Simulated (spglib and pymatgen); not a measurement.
Simulated powder pattern, Cu Kα, λ = 1.54184 Å (kinematic, ideal powder, no thermal factors, no anomalous dispersion; the 14 strongest lines at most, above 1 %, up to 2θ = 90°):

```csv
2θ (°),I/Imax (%)
12.63,33
17.72,47
17.98,59
18.07,35
20.15,42
25.60,100
26.71,27
29.98,38
34.13,31
36.20,20
42.18,29
43.62,35
50.63,20
51.89,19
```

**Question.** To which candidate does the pattern belong?
A) Sm6Ge3S14, P3 (No. 143), a = b = 10.1239 Å, c = 5.7705 Å, α = β = 90.00°, γ = 120.00°
B) PrSI, Pbca (No. 61), a = 7.1205 Å, b = 14.4886 Å, c = 7.3529 Å, α = β = γ = 90.00°
C) Sb(S8I)3, R3m, hexagonal axes (No. 160), a = b = 25.2833 Å, c = 4.6016 Å, α = β = 90.00°, γ = 120.00°
D) Ge2S3I2, P-3 (No. 147), a = b = 11.3356 Å, c = 10.0121 Å, α = β = 90.00°, γ = 120.00°

**Answer.** D, Ge2S3I2, P-3 (No. 147), a = b = 11.3356 Å, c = 10.0121 Å, α = β = 90.00°, γ = 120.00°

Other candidates: Sm6Ge3S14, DFT-relaxed, Materials Project mp-1219159; PrSI, DFT-relaxed, Materials Project mp-1209328; Sb(S8I)3, DFT-relaxed, Materials Project mp-540656.

The structure is the DFT-relaxed one (GGA, GGA+U or r2SCAN) of Materials Project entry mp-27928. Worked out with spglib and pymatgen to 0.01 Å.
